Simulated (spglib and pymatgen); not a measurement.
Yb(Mo$_{3}$Se$_{4}$)$_{2}$: one structure

Yb(Mo$_{3}$Se$_{4}$)$_{2}$: trigonal, a = 9.5837 Å, b = 9.5837 Å, c = 11.9939 Å, α = 90.00°, β = 90.00°, γ = 120.00°.

Question: Compute d for (-2 2 3) and (3 -1 0) and their interplanar angle.

Answer: d(-2 2 3) = 2.879 Å, d(3 -1 0) = 3.137 Å, angle between normals 121.6°; both lie in the zone [3 9 -4].

Question: Compute d for (201) and (032) and their interplanar angle.

Answer: d(201) = 3.922 Å, d(032) = 2.512 Å, angle between normals 55.5°; both lie in the zone [-3 -4 6].

Question: Compute d for (2 3 -2) and (2 -2 1) and their interplanar angle.

Answer: d(2 3 -2) = 1.815 Å, d(2 -2 1) = 3.922 Å, angle between normals 101.7°; both lie in the zone [-1 -6 -10].

The structure is the DFT-relaxed one (GGA, GGA+U or r2SCAN) of Materials Project entry mp-1103921. Analysis: spglib and pymatgen, 0.01 Å.
